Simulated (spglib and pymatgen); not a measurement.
Space group C2/m (No. 12); a = 10.552 Å, b = 4.510 Å, c = 7.381 Å, α = 90.00°, β = 133.18°, γ = 90.00°

```
atom  site  symmetry       x       y       z
----  ----  --------  ------  ------  ------
Sm      4i         m  0.4648  0.0000  0.2112
Al      4i         m  0.1644  0.0000  0.6141
Zn      4i         m  0.1642  0.0000  0.2150
```

Q: Decompose the zone-centre vibrations into irreducible representations and say which are IR or Raman active.

A: Point group 2/m, 6 atoms in the primitive cell, 18 modes. Γ = 6Ag + 3Bg + 3Au + 6Bu. Acoustic: Au + 2Bu. IR active: 2Au + 4Bu. Raman active: 6Ag + 3Bg. Silent: none. (Labels as in phonopy's character tables, standard setting.)

The structure is the DFT-relaxed one (GGA, GGA+U or r2SCAN) of Materials Project entry mp-1219110. Worked out with spglib and pymatgen to 0.01 Å.
